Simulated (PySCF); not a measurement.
Gas-phase reaction: AlH₃.NH₃ + 3 F = AlF₃.NH₃ + 3 H

Method: PySCF energies plus ideal-gas RRHO corrections (1 bar). † marks an energy on the PBE0/def2-TZVP geometry and frequencies; other levels use their own. CCSD(T) freezes the core. 6-31G* has spherical d functions here. Open shells (unrestricted): F (multiplicity 2), H (multiplicity 2); the rest are closed-shell singlets. Spin-orbit splitting is ignored; it lowers the true energy and changes the entropy of F. B3LYP is the form with VWN-RPA correlation. Adducts (AlH₃.NH₃, AlF₃.NH₃) have no counterpoise correction, and HF, PBE, BLYP, B3LYP and PBE0 lack dispersion. AlH₃.NH₃, AlF₃.NH₃: computed as isolated molecules; such fragments, hydroxides, amides, oligomers or adducts are transient or little studied in the gas. CCSD(T) isn't extrapolated to the basis-set limit.

HF/6-31G* gives ΔH°(298 K) = -699 kJ.

Task: What do B3LYP/def2-TZVP†, CCSD(T)/def2-TZVPP†, CCSD(T)/def2-SVP† give?

Result: B3LYP/def2-TZVP†: -920 kJ; CCSD(T)/def2-TZVPP†: -929 kJ; CCSD(T)/def2-SVP†: -881 kJ. For scale, ΔH°(298 K) is -699 kJ at this level, -945 kJ at ωB97M-V/def2-TZVP†, and runs from -1139 to -699 kJ over the 19 levels computed († marks an energy on the PBE0/def2-TZVP geometry).
